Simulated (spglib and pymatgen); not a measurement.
**H₂Pb₃O₄ in P-42₁c**

Space group P-42₁c (No. 114); a = b = 8.128 Å, c = 9.297 Å, α = β = γ = 90.00°

```json
[
 {"atom": "H", "site": "8e", "symmetry": "1", "x": "0.3250", "y": "0.1636", "z": "0.2420"},
 {"atom": "Pb", "site": "4c", "symmetry": "2..", "x": "0.0000", "y": "0.0000", "z": "0.2801"},
 {"atom": "Pb", "site": "8e", "symmetry": "1", "x": "0.1235", "y": "0.3005", "z": "0.0021"},
 {"atom": "O", "site": "8e", "symmetry": "1", "x": "0.0820", "y": "0.8074", "z": "0.1266"},
 {"atom": "O", "site": "8e", "symmetry": "1", "x": "0.2529", "y": "0.1091", "z": "0.1714"}
]
```

### Question
Do the factor-group analysis of the Γ-point phonons.

### Answer
Point group -42m, 36 atoms in the primitive cell, 108 modes. Γ = 13A1 + 13A2 + 13B1 + 13B2 + 28E. Acoustic: B2 + E. IR active: 12B2 + 27E. Raman active: 13A1 + 13B1 + 12B2 + 27E. Silent: 13A2. (Labels as in phonopy's character tables, standard setting.)

The structure is the DFT-relaxed one (GGA, GGA+U or r2SCAN) of Materials Project entry mp-28475. Worked out with spglib and pymatgen to 0.01 Å.
